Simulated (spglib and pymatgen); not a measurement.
Total pair distribution g(r) of the ideal crystal, all pairs weighted alike, broadened by a Gaussian of σ = 0.08 Å:

```
r (Å) | g(r)
      0.6 |  0.00
      0.7 |  0.02
      0.8 | #### 0.53
      0.9 | ######################### 3.00
      1.0 | ############################## 3.66
      1.1 | ######## 0.96
      1.2 |  0.05
      1.3 |  0.00
      1.4 |  0.00
      1.5 |  0.00
      1.6 |  0.00
      1.7 |  0.00
      1.8 |  0.00
      1.9 |  0.00
      2.0 |  0.00
      2.1 |  0.00
      2.2 |  0.00
      2.3 |  0.00
      2.4 |  0.04
      2.5 | ### 0.34
      2.6 | ##### 0.63
      2.7 | ######## 0.98
      2.8 | ################### 2.36
      2.9 | ###################### 2.68
      3.0 | ############## 1.69
      3.1 | ######## 1.02
      3.2 | #### 0.54
      3.3 | ######## 1.03
      3.4 | ############## 1.72
      3.5 | ############ 1.41
      3.6 | ######### 1.14
      3.7 | ##### 0.65
      3.8 | ######### 1.12
      3.9 | ########### 1.36
      4.0 | ###### 0.79
      4.1 | #### 0.48
      4.2 | ###### 0.74
      4.3 | ############### 1.86
      4.4 | ################## 2.21
      4.5 | ############# 1.61
      4.6 | ######## 0.98
      4.7 | ##### 0.59
      4.8 | # 0.18
      4.9 | ## 0.19
      5.0 | #### 0.49
      5.1 | ##### 0.56
      5.2 | ######## 0.93
      5.3 | ######### 1.14
      5.4 | ##### 0.65
      5.5 | ####### 0.82
      5.6 | ########### 1.31
      5.7 | ########### 1.30
      5.8 | ######## 1.02
      5.9 | #### 0.54
      6.0 | ####### 0.82
```

Q: Pick the candidate that matches the pair distribution.
(A) KPH2O4, Fdd2 (No. 43), a = 10.4796 Å, b = 10.5057 Å, c = 6.8830 Å, α = β = γ = 90.00°
(B) SrHBrO, C2/m (No. 12), a = 11.0822 Å, b = 4.3386 Å, c = 7.4368 Å, α = γ = 90.00°, β = 106.79°
(C) K2H6PbO6, R-3, hexagonal axes (No. 148), a = b = 6.7192 Å, c = 13.2493 Å, α = β = 90.00°, γ = 120.00°
(D) K2HBrO, P2₁/m (No. 11), a = 6.8320 Å, b = 4.3171 Å, c = 8.5934 Å, α = γ = 90.00°, β = 108.15°

A: D, K2HBrO, P2₁/m (No. 11), a = 6.8320 Å, b = 4.3171 Å, c = 8.5934 Å, α = γ = 90.00°, β = 108.15°

Other candidates: K2H6PbO6, DFT-relaxed, Materials Project mp-643801; KPH2O4, DFT-relaxed, Materials Project mp-23959; SrHBrO, DFT-relaxed, Materials Project mp-1080045.

Coordinates from mp-24589 of the Materials Project (computed, not measured). By spglib and pymatgen, symprec 0.01 Å.
